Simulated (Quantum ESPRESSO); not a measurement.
```
LiRb2Cl6Sb
1.0
    0.00000     5.18023     5.18023
    5.18023     0.00000     5.18023
    5.18023     5.18023     0.00000
Rb Li Sb Cl
2 1 1 6
Direct
  0.75000   0.75000   0.75000
  0.25000   0.25000   0.25000
  0.50000   0.50000   0.50000
  0.00000   0.00000   0.00000
  0.74553   0.25447   0.25447
  0.25447   0.74553   0.74553
  0.25447   0.74553   0.25447
  0.74553   0.25447   0.74553
  0.25447   0.25447   0.74553
  0.74553   0.74553   0.25447
```
The cell comes from the Materials Project (a computed structure). It is Rb2LiSbCl6 in Fm-3m; whether this form has been observed was not checked. Stability against distortions was not tested.

A lattice sum over point charges, one formal value an element (Rb +1, Li +1, Sb +3, Cl -1), with no Sternheimer factor, costs far less than a self-consistent run. Taken along the main axis of each site's self-consistent tensor, it gives:

| site | V along that axis, point charges (a.u.) |
|---|---|
| Cl (atoms 5, 6, 7, 8, 9, 10) | 0.044 |

### Question
How do the values of a PBE PAW density (pw.x of a modified build of Quantum ESPRESSO, JTH datasets) with the all-electron reconstruction of Petrilli and co-workers compare?

### Answer
```csv
site,"Vzz, PAW (a.u.)",PAW over point charges
Cl,1.115,25
```
  Cores are frozen. Against all-electron runs on small test molecules, this scheme's |Vzz| missed by −3 to −9 % on Cl.
